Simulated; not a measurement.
In doubt: masses and optical values from hybrid runs of this build are listed as unsure, which bears on the screening that GW takes from such a start; one-shot GW on d or f shells is unsure, so the values of those runs are not to be relied on.

Rows from a G0W0 calculation on MgCu2GeTe4 (kesterite) (I-4) (G0W0 on HSE06, plane waves, PAW; 4×4×4 mesh, 389 empty bands, screening to 84 eV), in eV. Spin-orbit coupling is left out.

```
row                       k  band   start       Σx  Σc at the solution      Vxc
  A  (0.000, 0.000, -0.500)    c2  10.451   -8.837              -3.740  -12.654
  B                       Γ    v1   7.568  -22.739               2.265  -20.605
  C  (0.000, 0.000, -0.500)    c1   8.119  -12.641              -2.499  -15.378
  D                       Γ    c2   9.565   -8.062              -3.280  -11.343
  E                       Γ    c1   8.303  -12.566              -2.748  -15.567
  F  (0.000, 0.000, -0.500)    v1   6.940  -23.288               2.752  -20.682
```

**Question.** Give the quasiparticle energies and the shift of each level.

The quasiparticle equation reads E = start + Σx + Σc(E) − Vxc.

```
row  E (eV)  shift (eV)
  A  10.528      +0.077
  B   7.699      +0.131
  C   8.357      +0.238
  D   9.565      +0.000
  E   8.556      +0.253
  F   7.087      +0.147
```

Limits: not at the basis limit; d shell near the gap, gap tends to lie low; no spin-orbit coupling.

Measured cost: 17 min on 8 threads of Arm Neoverse V2, shared host (G0W0, HSE06, MgCu2GeTe4, 8 atoms, k-mesh 4×4×4, cutoff 420 eV, 389 empty bands, screening cutoff 84 eV, contour deformation).

[Paths, hosts, dates, memory and timing lines, banners, echoed tables and standing remarks are left out of the program output.]

[Logs are printed without paths, hosts, clocks, repeated set-up lines and the standing remarks that a program may print on its own settings, such as how far it seeks lower states.]

[Runs of the session that timed out or met a known fault of the program may be left out.]

[Cells called generated may have been cut or substituted from an entry of the Crystallography Open Database or the Materials Project.]

[Hosts, paths, dates, database ids (printed as entryN), source tags and the programs' standing remarks are cut or masked in the printed files.]
